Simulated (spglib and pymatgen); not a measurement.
**La2Cu2SeSO2 in P4mm**

Space group P4mm (No. 99); a = 4.0360 Å, b = 4.0360 Å, c = 8.7133 Å, α = 90.00°, β = 90.00°, γ = 90.00°

| atom | site | symmetry | x | y | z |
|---|---|---|---|---|---|
| La | 1b | 4mm | 0.5000 | 0.5000 | 0.8589 |
| La | 1a | 4mm | 0.0000 | 0.0000 | 0.1459 |
| Cu | 2c | 2mm. | 0.0000 | 0.5000 | 0.4916 |
| Se | 1a | 4mm | 0.0000 | 0.0000 | 0.6682 |
| S | 1b | 4mm | 0.5000 | 0.5000 | 0.3387 |
| O | 2c | 2mm. | 0.0000 | 0.5000 | 0.0026 |

The cell is strained by -2 % along [110]; perpendicular directions and fractional coordinates are kept.

Q: Give the symmetry of the changed crystal and its independent sites.

A: Orthorhombic, point group mm2 (order 4, from 8), Pearson symbol oS16. (No energy is implied.) Sites in one of the equivalent settings:

Space group Cmm2 (No. 35); a = 5.5936 Å, b = 5.7078 Å, c = 8.7133 Å, α = β = γ = 90.00°

```json
[
 {"atom": "La", "site": "2b", "symmetry": "mm2", "x": "0.0000", "y": "0.5000", "z": "0.1412"},
 {"atom": "La", "site": "2a", "symmetry": "mm2", "x": "0.0000", "y": "0.0000", "z": "0.8541"},
 {"atom": "Cu", "site": "4c", "symmetry": "..2", "x": "0.2500", "y": "0.2500", "z": "0.5084"},
 {"atom": "Se", "site": "2a", "symmetry": "mm2", "x": "0.0000", "y": "0.0000", "z": "0.3319"},
 {"atom": "S", "site": "2b", "symmetry": "mm2", "x": "0.0000", "y": "0.5000", "z": "0.6613"},
 {"atom": "O", "site": "4c", "symmetry": "..2", "x": "0.2500", "y": "0.2500", "z": "0.9974"}
]
```

Coordinates from mp-1223243 of the Materials Project (computed, not measured). (spglib and pymatgen; tolerance 0.01 Å.)
